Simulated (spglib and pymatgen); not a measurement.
Total pair distribution g(r) of the ideal crystal, all pairs weighted alike, broadened by a Gaussian of σ = 0.08 Å:

| r (Å) | g(r) |
|---|---|
| 1.3 | 0.00 |
| 1.4 | 0.01 |
| 1.5 | 0.26 |
| 1.6 | 1.56 |
| 1.7 | 3.47 |
| 1.8 | 2.62 |
| 1.9 | 0.60 |
| 2.0 | 0.66 |
| 2.1 | 1.04 |
| 2.2 | 0.40 |
| 2.3 | 0.06 |
| 2.4 | 0.20 |
| 2.5 | 0.38 |
| 2.6 | 0.17 |
| 2.7 | 0.29 |
| 2.8 | 1.56 |
| 2.9 | 2.60 |
| 3.0 | 2.09 |
| 3.1 | 2.17 |
| 3.2 | 1.50 |
| 3.3 | 0.64 |
| 3.4 | 0.48 |
| 3.5 | 0.25 |
| 3.6 | 0.17 |
| 3.7 | 0.43 |
| 3.8 | 0.61 |
| 3.9 | 0.49 |
| 4.0 | 0.74 |
| 4.1 | 1.41 |
| 4.2 | 1.61 |
| 4.3 | 1.42 |
| 4.4 | 1.44 |
| 4.5 | 1.41 |
| 4.6 | 1.16 |
| 4.7 | 1.10 |
| 4.8 | 1.00 |
| 4.9 | 0.56 |
| 5.0 | 0.49 |
| 5.1 | 0.75 |
| 5.2 | 0.71 |
| 5.3 | 0.62 |
| 5.4 | 1.23 |
| 5.5 | 1.79 |
| 5.6 | 1.65 |
| 5.7 | 1.57 |
| 5.8 | 1.34 |
| 5.9 | 0.90 |
| 6.0 | 0.78 |

Task: Pick the candidate that matches the pair distribution.
(A) YAl3Ni2, P6/mmm (No. 191), a = b = 8.9791 Å, c = 4.0367 Å, α = β = 90.00°, γ = 120.00°
(B) Y2NiB10, Pbam (No. 55), a = 5.5369 Å, b = 11.0592 Å, c = 4.1415 Å, α = β = γ = 90.00°
(C) Y(Ni2B)6, R-3m, hexagonal axes (No. 166), a = b = 9.4920 Å, c = 7.3959 Å, α = β = 90.00°, γ = 120.00°

Result: B, Y2NiB10, Pbam (No. 55), a = 5.5369 Å, b = 11.0592 Å, c = 4.1415 Å, α = β = γ = 90.00°

Other candidates: YAl3Ni2, DFT-relaxed, Materials Project mp-5063; Y(Ni2B)6, DFT-relaxed, Materials Project mp-1106267.

Structure: Materials Project mp-1207701, relaxed with DFT. By spglib and pymatgen, symprec 0.01 Å.
